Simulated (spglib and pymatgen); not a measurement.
**Tm₄CdNi structure problem**

The cell below is in an arbitrary setting: basis, origin, orientation and order of atoms are not standard.

```xyz
24
Lattice="3.5616 -12.7097 -18.7237 2.6057 -12.9160 -9.4227 -5.9178 5.8823 4.2243" Properties=species:S:1:pos:R:3 pbc="T T T"
Cd     2.0443    -8.9888   -11.9618
Cd     0.9713   -11.2674   -13.6458
Cd    -1.9564    -5.0121    -9.1060
Cd     4.9596   -21.8380   -24.3976
Ni    -1.8437    -5.8616    -4.4113
Ni    -2.5001     0.6771     0.3683
Ni     3.1950   -14.6505   -16.1727
Ni     0.0444    -1.8521    -1.4480
Tm     1.7508    -9.2942    -8.8200
Tm     1.5633   -14.7187   -18.3635
Tm     2.1922   -16.6291   -21.2694
Tm     0.0346   -13.6206   -15.5526
Tm    -0.8388   -10.4409   -10.8854
Tm     3.7396   -17.3033   -18.1972
Tm     4.4247   -18.8483   -22.8630
Tm    -0.4621    -7.0946    -7.2404
Tm    -1.0088    -3.8416    -6.0545
Tm     2.8715   -11.9406   -16.3104
Tm    -2.9285    -0.7817    -2.6518
Tm     2.8464   -14.1041   -13.5161
Tm    -0.7091    -8.3816   -13.7545
Tm    -0.1047    -7.0174   -10.7184
Tm     2.2931   -12.0655   -10.6828
Tm    -0.2436   -10.3124   -16.6776
```

Q: Reduce this cell to its standard setting and name the space group.

A: Cubic, point group -43m, Pearson symbol cF96; the primitive cell holds 24 atoms. Sites, in one of the equivalent choices of origin:

Space group F-43m (No. 216); a = 13.2262 Å, b = 13.2262 Å, c = 13.2262 Å, α = 90.00°, β = 90.00°, γ = 90.00°

```
atom  site  symmetry       x       y       z
----  ----  --------  ------  ------  ------
Tm     16e       .3m  0.3487  0.3487  0.3487
Tm     24f      2.mm  0.0000  0.0000  0.1886
Tm     24g      2.mm  0.2500  0.2500  0.5630
Cd     16e       .3m  0.5810  0.5810  0.5810
Ni     16e       .3m  0.1425  0.1425  0.1425
```

Structure: Materials Project mp-1207915, relaxed with DFT. Worked out with spglib and pymatgen to 0.01 Å.
